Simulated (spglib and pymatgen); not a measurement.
The cell below is in an arbitrary setting: basis, origin, orientation and order of atoms are not standard.

```yaml
crystal:
  lattice:
    - [-10.38235, 2.53225, 6.49417]
    - [15.00331, -4.34545, 13.64047]
    - [10.11979, 1.32543, 3.62187]
  atoms:
    - { symbol: As, position: [0.97636, 0.35427, 0.18679] }
    - { symbol: As, position: [0.47636, 0.10427, 0.93679] }
    - { symbol: As, position: [0.72636, 0.85427, 0.18679] }
    - { symbol: As, position: [0.72636, 0.10427, 0.43679] }
    - { symbol: Ca, position: [0.94590, 0.86950, 0.14110] }
    - { symbol: Ca, position: [0.49159, 0.86950, 0.17156] }
    - { symbol: Ca, position: [0.22636, 0.33904, 0.23248] }
    - { symbol: Ca, position: [0.49159, 0.32381, 0.74771] }
    - { symbol: Ca, position: [0.71113, 0.08904, 0.95202] }
    - { symbol: Ca, position: [0.74159, 0.60427, 0.46725] }
    - { symbol: Ca, position: [0.71113, 0.88473, 0.62587] }
    - { symbol: Ca, position: [0.22636, 0.11950, 0.89110] }
    - { symbol: Ca, position: [0.96113, 0.60427, 0.90633] }
    - { symbol: Ca, position: [0.50682, 0.08904, 0.48248] }
    - { symbol: Ca, position: [0.96113, 0.11950, 0.42156] }
    - { symbol: Ca, position: [0.74159, 0.33904, 0.20202] }
    - { symbol: I, position: [0.22955, 0.84789, 0.19955] }
    - { symbol: I, position: [0.72636, 0.60108, 0.94636] }
    - { symbol: I, position: [0.22317, 0.35746, 0.68360] }
    - { symbol: I, position: [0.98274, 0.85108, 0.69636] }
    - { symbol: I, position: [0.22317, 0.10427, 0.43041] }
    - { symbol: I, position: [0.97955, 0.10427, 0.94317] }
    - { symbol: I, position: [0.47317, 0.36065, 0.17403] }
    - { symbol: I, position: [0.72636, 0.35746, 0.67722] }
    - { symbol: I, position: [0.97955, 0.60108, 0.43998] }
    - { symbol: I, position: [0.22955, 0.60746, 0.93360] }
    - { symbol: I, position: [0.47317, 0.85108, 0.68998] }
    - { symbol: I, position: [0.46998, 0.60746, 0.42722] }
```

Question: Reduce this cell to its standard setting and name the space group.

Answer: Cubic, point group 432, Pearson symbol cI56; the primitive cell holds 28 atoms. Sites, in one of the equivalent choices of origin:

Space group I4₁32 (No. 214); a = b = c = 12.505 Å, α = β = γ = 90.00°

```tsv
atom	site	symmetry	x	y	z
Ca	24g	..2	0.1098	0.3598	0.1250
As	8a	.32	0.1250	0.1250	0.1250
I	24h	..2	0.1218	0.1282	0.6250
```

Coordinates from mp-1214087 of the Materials Project (computed, not measured). By spglib and pymatgen, symprec 0.01 Å.
